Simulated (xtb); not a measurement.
CH6SiSn, SMILES [CH3][Sn][SiH3] (connectivity only; charge and spin as stated), neutral, multiplicity 1. All values are semi-empirical tight-binding results from xtb (GFN2-xTB unless named), good for trends rather than for accurate numbers. The structure is a stationary point at GFN2-xTB.

For metal compounds this method's bond lengths and energies can be far off.

* **orbital gap**: 1.87 eV
* **zero-point energy**: 35.7 kcal/mol
* **G − E(el) at 298.15 K (modified RRHO)**: 15.4 kcal/mol
